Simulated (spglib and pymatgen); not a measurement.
**Yb₂Pb: a form to analyse**

Space group Pnma (No. 62); a = 7.3461 Å, b = 5.3088 Å, c = 9.5722 Å, α = 90.00°, β = 90.00°, γ = 90.00°

```json
[
 {"atom": "Yb", "site": "4c", "symmetry": ".m.", "x": "0.0146", "y": "0.7500", "z": "0.2895"},
 {"atom": "Yb", "site": "4c", "symmetry": ".m.", "x": "0.3089", "y": "0.2500", "z": "0.4233"},
 {"atom": "Pb", "site": "4c", "symmetry": ".m.", "x": "0.2611", "y": "0.2500", "z": "0.0952"}
]
```

### Question
Which reflections appear in the electron diffraction pattern down [211]?

### Answer
one of each Friedel pair, out to 0.86 1/Å (kinematic intensities, thin crystal, no double diffraction; above 0.5 % of the strongest):

| hkl | g (1/Å) | d (Å) | I (%) |
|---|---|---|---|
| 0 1 -1 | 0.215 | 4.643 | 0.6 |
| 1 0 -2 | 0.249 | 4.010 | 2.5 |
| 1 -1 -1 | 0.255 | 3.925 | 0.7 |
| 1 1 -3 | 0.390 | 2.563 | 5.1 |
| 2 -1 -3 | 0.456 | 2.194 | 28 |
| 2 0 -4 | 0.499 | 2.005 | 51 |
| 2 -2 -2 | 0.510 | 1.962 | 53 |
| 2 1 -5 | 0.618 | 1.617 | 13 |
| 2 -3 -1 | 0.636 | 1.573 | 48 |
| 0 3 -3 | 0.646 | 1.548 | 100 |
| 3 -1 -5 | 0.689 | 1.451 | 12 |
| 3 0 -6 | 0.748 | 1.337 | 1.0 |
| 2 2 -6 | 0.780 | 1.281 | 24 |
| 1 3 -5 | 0.781 | 1.280 | 1.0 |
| 2 -4 0 | 0.801 | 1.248 | 6.3 |
| 0 4 -4 | 0.862 | 1.161 | 2.8 |

Structure: Materials Project mp-11544, relaxed with DFT. By spglib and pymatgen, symprec 0.01 Å.
